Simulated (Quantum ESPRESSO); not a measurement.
## Ba(CdP)$_{2}$: field gradients at the nuclei

```yaml
crystal:
  lattice:
    - [4.43720, 0.00000, 0.00000]
    - [-2.21860, 3.84273, 0.00000]
    - [0.00000, 0.00000, 7.61485]
  atoms:
    - { symbol: Ba, position: [0.00000, 0.00000, 0.00000] }
    - { symbol: Cd, position: [0.66667, 0.33333, 0.36969] }
    - { symbol: Cd, position: [0.33333, 0.66667, 0.63031] }
    - { symbol: P, position: [0.66667, 0.33333, 0.73157] }
    - { symbol: P, position: [0.33333, 0.66667, 0.26843] }
```
The cell comes from the Materials Project (a computed structure). It is Ba(CdP)2 in P-3m1; whether this form has been observed was not checked. Stability against distortions was not tested. Forces on the atoms reach 0.12 eV/Å at this level.

Principal values are ordered |Vxx| ≤ |Vyy| ≤ |Vzz|, η = (Vxx − Vyy)/Vzz, and C_Q = eQVzz/h is given by its size. Cores are frozen. Ba, Cd, P had no test against all-electron runs. Spin–orbit coupling is left out, a limit on Ba.

Quadrupole moments taken as inputs (sizes, barn, from the tables of PySCF and pymatgen): ¹³⁷Ba 0.245.

Problem. What do the calculations give at each independent site (field gradients by a PBE PAW density (pw.x of a modified build of Quantum ESPRESSO, JTH datasets) with the all-electron reconstruction of Petrilli and co-workers, 20 Ha, k-mesh 6×6×3 through Γ)?

Solution. 
```json
[
 {"site": "Ba (atom 1)", "site symmetry": "-3m", "Vzz (a.u.)": "-0.237", "η_Q": "0.00", "∣C_Q∣ (MHz)": "13.7 (¹³⁷Ba)"},
 {"site": "Cd (atoms 2, 3)", "site symmetry": "3m", "Vzz (a.u.)": "0.174", "η_Q": "0.00", "∣C_Q∣ (MHz)": "–"},
 {"site": "P (atoms 4, 5)", "site symmetry": "3m", "Vzz (a.u.)": "-0.097", "η_Q": "0.00", "∣C_Q∣ (MHz)": "–"}
]
```
